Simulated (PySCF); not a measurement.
Gas-phase reaction: 3 SnHCl + 3 H2 = 2 SnH4 + SnHCl3

Method: PySCF energies plus ideal-gas RRHO corrections (1 bar). † marks an energy on the PBE0/def2-TZVP geometry and frequencies; other levels use their own. CCSD(T) freezes the core. All species are closed-shell singlets. Sn: scalar-relativistic def2 core potential, no spin-orbit coupling. SnHCl, SnHCl3: computed as isolated molecules; such fragments, hydroxides, amides, oligomers or adducts are transient or little studied in the gas. CCSD(T) isn't extrapolated to the basis-set limit.

CCSD(T)/def2-SVP† gives ΔH°(298 K) = -139 kJ.

Task: What do M06-2X/def2-TZVP†, PBE0/def2-TZVP, BLYP/def2-TZVP† give?

Result: M06-2X/def2-TZVP†: -79 kJ; PBE0/def2-TZVP: -111 kJ; BLYP/def2-TZVP†: 25 kJ. For scale, ΔH°(298 K) is -139 kJ at this level, -115 kJ at ωB97M-V/def2-TZVP†, and runs from -184 to 223 kJ over the 18 levels computed.
